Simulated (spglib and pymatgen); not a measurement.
```cif
data_Ir16O56Y16
_chemical_formula_sum 'Y16 Ir16 O56'
_space_group_name_H-M_alt 'Fd-3m :1'
_space_group_IT_number 227
_space_group_name_Hall 'F 4d 2 3 -1d'
_cell_length_a 10.18565
_cell_length_b 10.18565
_cell_length_c 10.18565
_cell_angle_alpha 90.000
_cell_angle_beta 90.000
_cell_angle_gamma 90.000
loop_
_atom_site_label
_atom_site_type_symbol
_atom_site_symmetry_multiplicity
_atom_site_Wyckoff_symbol
_atom_site_fract_x
_atom_site_fract_y
_atom_site_fract_z
_atom_site_occupancy
Y1 Y 16 d 0.62500 0.62500 0.62500 1
Ir1 Ir 16 c 0.12500 0.12500 0.12500 1
O1 O 48 f 0.00000 0.00000 0.21293 1
O2 O 8 b 0.50000 0.50000 0.50000 1
```

Problem. What layers does a cut along (111) meet, and what is the surface unit cell?

Solution. Surface mesh 7.202 Å × 7.202 Å, angle 120.0°, area 44.92 Å². The stacking repeats (up to a lateral shift) every 5.881 Å. Layers (atoms within 0.1 Å grouped), per mesh:

| layer | height (Å) | atoms | formal charge | gap to next (Å) |
|---|---|---|---|---|
| 1 | 0.00 | O3 | -6 | 0.22 |
| 2 | 0.22 | O | -2 | 0.74 |
| 3 | 0.95 | Y3 Ir | +13 | 0.74 |
| 4 | 1.69 | O | -2 | 0.22 |
| 5 | 1.91 | O3 | -6 | 1.47 |
| 6 | 3.38 | O3 | -6 | 0.52 |
| 7 | 3.89 | Ir3 Y | +15 | 0.52 |
| 8 | 4.41 | O3 | -6 | 1.47 |

With formal charges Y +3, Ir +4, O -2: every repeat unit of whole layers carries a dipole, Tasker type III (polar); the ideal cut needs charge compensation.

Coordinates from mp-1191749 of the Materials Project (computed, not measured). Analysis: spglib and pymatgen, 0.01 Å.
